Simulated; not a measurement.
CH$_{6}$AsBO$_{2}$ (SMILES COB(O)[AsH2]), singlet, geometry from GFN2-xTB; CASSCF(4,3)/STO-3G.

Here is a job for the program.
Input for the program:
```yaml
crystal:
  periodic: [false, false, false]
  atoms:
    - {symbol: B, position_ang: [-0.13471364, 0.50138007, -0.42683358]}
    - {symbol: As, position_ang: [0.31868080, -0.57048455, 1.25243375]}
    - {symbol: H, position_ang: [-0.94414102, -1.37119033, 1.17625841]}
    - {symbol: H, position_ang: [-0.38160307, 0.39258807, 2.19084112]}
    - {symbol: O, position_ang: [-0.34004731, 1.84176429, -0.51160688]}
    - {symbol: H, position_ang: [-0.29544956, 2.33396218, 0.30670364]}
    - {symbol: O, position_ang: [-0.17173255, -0.26200472, -1.53214347]}
    - {symbol: C, position_ang: [-0.43603637, 0.22116946, -2.83459038]}
    - {symbol: H, position_ang: [0.32470165, -0.17916969, -3.50678239]}
    - {symbol: H, position_ang: [-1.41971924, -0.13335472, -3.14987994]}
    - {symbol: H, position_ang: [-0.41623011, 1.31116112, -2.85574153]}
basis:
  gaussian:
    orbitals: STO-3G
hamiltonian:
  xc: hf
magnetization: {spin_polarized: false}
correlation: {active_space: {window: {electrons: 4, orbitals: 3}}}
```

Q: Predict the main parts of the log of this run.

A: 
```
Functional definition: HF
554 factors; integrals over basis functions are off by at most 5.5e-5 eV
mean field evaluation 1: about -65912.8565 eV, gradient 2.7e1 eV
mean field evaluation 2: about -65913.0318 eV, gradient 2.7e1 eV
mean field evaluation 4: about -65915.4733 eV, gradient 1.5e0 eV
mean field evaluation 8: about -65915.4836 eV, gradient 1.6e-5 eV
mean field -65915.48359644 eV, -2422.3493430499 hartree, gradient 1.1e-6 eV, S^2 0.000000; 0 other end points of the search recorded, 0 dependent functions left out
reference -65915.48359644 eV, -2422.3493430499 hartree; 33, 33 occupied and 11, 11 virtual orbitals, 554 factors
state -65915.99172821 eV, -2422.3680165478 hartree
2 active orbitals were swapped for others, from the solution at -65915.82395707 eV, -2422.3618510723 hartree to that at -65915.99172821 eV, -2422.3680165478 hartree; typed "places" are swapped only where nearly empty or full, and so, without "given_window_search", are "orbital_numbers", "shells" and a window whose orbitals a file names under [Active]
the orbitals are reached from a further start. From the first start the search ends at -65915.78156469 eV, -2422.3602931811 hartree
Total energy: -65915.99172821 eV, -2422.3680165478 hartree
```
